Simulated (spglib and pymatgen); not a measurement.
Film: BaCd2, Imma (No. 74), a = 5.2946 Å, b = 8.3808 Å, c = 8.6562 Å, α = β = γ = 90.00°.

Substrate: CaF2, Fm-3m (No. 225), a = b = c = 5.5160 Å, α = β = γ = 90.00°; face (110).

Q: How well do low-index faces of BaCd2 match CaF2 (110)? Give a small common cell within about 3 % in length and 1 % in angle.

A: One answer among several that fit: lattice matching after Zur and McGill, cells up to 250 Å², about 3 % in length and 1 % in angle, strain as put on the film; geometry alone, chemistry at the interface ignored.

| film face | film meshes | substrate meshes | area (Å²) | side 1 (Å) | side 2 (Å) | angle (°) | strain 1 (%) | strain 2 (%) |
|---|---|---|---|---|---|---|---|---|
| (100) | none | – | – | – | – | – | – | – |
| (010) | none | – | – | – | – | – | – | – |
| (001) | none | – | – | – | – | – | – | – |
| (110) | 5 | 10 | 215.2 | 6.76 | 31.93 | 86.0 | +2.7 | -2.3 |

CaF2: Structure: Materials Project mp-2741, relaxed with DFT.

Coordinates from mp-11266 of the Materials Project (computed, not measured). Analysis: spglib and pymatgen, 0.01 Å.
